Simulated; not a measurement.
Spin states of [Al(Me)2(OH2)]+, started from a rough xTB geometry. Each multiplicity (1, 3) was relaxed separately from this start (or a copy with other small noise):

```xyz
12

Al     0.1736    -0.1692     0.1581
C      1.7978     0.0333    -1.0002
H      2.4618    -0.8759    -0.8999
H      2.3807     0.9440    -0.6667
H      1.5718     0.2257    -2.0186
C     -0.8992    -0.7119     1.6659
H     -1.6162    -1.5588     1.3254
H     -1.5659     0.0710     2.0573
H     -0.3420    -1.1314     2.4422
O     -1.0616     0.8521    -0.8234
H     -0.9473     1.3012    -1.7039
H     -1.9536     1.0200    -0.5361
```

Charge 1. Energies are electronic, without zero-point terms. Only these multiplicities were tried. The multiplicity alone is fixed; the spatial state is the one that the search reached.

### Question
Which multiplicity is lowest with PBE0/def2-TZVP (unrestricted), and by how much?

### Answer
Singlet < triplet. The singlet lies lowest; the triplet follows 72.2 kcal/mol above it.

```tsv
state	ΔE (kcal/mol)	<S²>	point group	bonding	Hessian
singlet	0.0	0.00	C2v	same bonds, planar with angles of 106°, 106° and 148°	minimum
triplet	72.2	2.01	Cs	same bonds, pyramidal, angles summing to 295°	minimum
```

- singlet: distances Al1–C2 1.916 Å, Al1–C6 1.916 Å, Al1–O10 1.906 Å; angles at Al1 106, 106, 148°.
- triplet: distances Al1–C2 2.091 Å, Al1–C6 2.097 Å, Al1–O10 1.964 Å; angles at Al1 90, 102, 103°.
